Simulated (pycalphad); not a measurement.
All values are pycalphad results on the COST 507 light-alloy database (1999) (1 atm), not direct measurements. These are 1990s assessments: newer ones move some temperatures and phases. Kinetics are ignored, which matters at the lower temperatures.

Molar enthalpy of Ni-3.499Cu (wt.%) in equilibrium (SER reference):

```
T (K)  H (kJ/mol)  phases
-----  ----------  ------
1900        72.36  LIQUID
1825        69.15  LIQUID
1750        65.95  LIQUID
1725        64.88  LIQUID
1700        46.47  FCC_A1
1675        45.51  FCC_A1
1600        42.68  FCC_A1
1525        39.90  FCC_A1
1450        37.18  FCC_A1
1375        34.50  FCC_A1
1300        31.88  FCC_A1
1225        29.32  FCC_A1
1150        26.80  FCC_A1
1075        24.33  FCC_A1
1000        21.92  FCC_A1
925         19.55  FCC_A1
850         17.22  FCC_A1
775         14.92  FCC_A1
700         12.65  FCC_A1
625         10.35  FCC_A1
550          7.71  FCC_A1
```

Cooling from 1725 K to 1700 K, across the freezing range, releases 18.4 kJ/mol, or 313 J/g. The slope is 43 J/(mol K) in the liquid and 38 J/(mol K) just below the solidus, where it includes any heat of precipitation. Liquidus 1719 K, solidus 1716 K. Changes were sought between steps of 25 K, so a narrower field can be missed.

FCC_A1 is fcc.
